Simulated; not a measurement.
Space group I4/mmm (No. 139); a = 3.141 Å, b = 3.141 Å, c = 7.809 Å, α = 90.00°, β = 90.00°, γ = 90.00°

```json
[
 {"atom": "V", "site": "2a", "symmetry": "4/mmm", "x": "0.0000", "y": "0.0000", "z": "0.0000"},
 {"atom": "Si", "site": "4e", "symmetry": "4mm", "x": "0.0000", "y": "0.0000", "z": "0.3354"}
]
```

### Question
List all atoms of the conventional cell.

### Answer
6 atoms, in fractional coordinates:

| atom | x | y | z |
|---|---|---|---|
| V | 0.0000 | 0.0000 | 0.0000 |
| V | 0.5000 | 0.5000 | 0.5000 |
| Si | 0.0000 | 0.0000 | 0.3354 |
| Si | 0.0000 | 0.0000 | 0.6646 |
| Si | 0.5000 | 0.5000 | 0.1646 |
| Si | 0.5000 | 0.5000 | 0.8354 |

Cell and atoms are relaxed ones (PBE, not spin-polarised, no dispersion term). This is a model phase: the elements were set into a structure type, and it need not exist. Worked out with spglib and pymatgen to 0.01 Å.
